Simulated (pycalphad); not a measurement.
All values are pycalphad results on the COST 507 light-alloy database (1999) (1 atm), not direct measurements. These are 1990s assessments: newer ones move some temperatures and phases. Phase fractions are per mole of atoms.

Problem. Give the equilibrium state of Al-0.63Sn-3.24Zn (at.%) at 287 °C.

Solution. 
```
T = 560.00 K, P = 101325 Pa, N = 1 mol of atoms
G = -18777 J/mol, H = 7334 J/mol, S = 46.63 J/(mol K)  (SER reference)
chemical potentials (J/mol): Al -18303, Sn -32601, Zn -30126
phase             fraction      x(Al)      x(Sn)      x(Zn)
FCC_A1              0.9929     0.9679   0.000109     0.0319
LIQUID              0.0071     0.0366     0.8680     0.0954
```

Problem. Give the equilibrium state of Al-0.63Sn-3.24Zn (at.%) at 167 °C.

Solution. FCC_A1, fraction 0.994, with <0.01 Sn, 3.3 Zn at.%; BCT_A5, fraction 0.006, with 99.14 Sn, 0.43 Zn at.%.

FCC_A1 is fcc; BCT_A5 is bct (Sn).
